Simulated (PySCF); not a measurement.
Gas-phase reaction: H3SiCCH + C2H5OH → H2SiO + 2 C2H4

Energies from PySCF, thermal terms from the rigid-rotor harmonic-oscillator model, ideal gas at 1 bar. S°(298 K) at PBE0/def2-TZVP differs from the NASA 1993 table for C2H5OH (-11 J/mol/K); whether the harmonic model or the table's entry is off was not settled. † marks an energy on the PBE0/def2-TZVP geometry and frequencies; other levels use their own. 6-31G* has spherical d functions here. All species are closed-shell singlets. B3LYP is the form with VWN-RPA correlation. No R ln 2 is added for the mirror-image form of C2H5OH. H2SiO: computed as isolated molecules; such fragments, hydroxides, amides, oligomers or adducts are transient or little studied in the gas. The harmonic model lacks anharmonicity and excited electronic states, which grow with temperature; levels with a mode under 35 cm⁻¹ are left out. Internal rotation in C2H5OH is treated as a harmonic vibration of one conformer, which makes the entropy rough.

ΔH° and ΔS° at 298 K: B3LYP/6-31G* 0 kJ, 136 J/K; B3LYP/def2-TZVP† -16 kJ, 135 J/K; BLYP/def2-TZVP† -38 kJ, 135 J/K; HF/6-31G* 30 kJ, 139 J/K.

Question: With the heat capacities included, give log10 K (1 bar) at 1000, 1400, 1600, 2000, 2500 K from B3LYP/6-31G*, B3LYP/def2-TZVP†, BLYP/def2-TZVP†, HF/6-31G*.

Answer: 
| T (K) | B3LYP/6-31G* | B3LYP/def2-TZVP† | BLYP/def2-TZVP† | HF/6-31G* |
|---|---|---|---|---|
| 1000 | 6.8 | 7.5 | 8.7 | 5.3 |
| 1400 | 6.6 | 7.1 | 7.9 | 5.6 |
| 1600 | 6.5 | 6.9 | 7.6 | 5.6 |
| 2000 | 6.3 | 6.7 | 7.2 | 5.7 |
| 2500 | 6.2 | 6.4 | 6.9 | 5.6 |
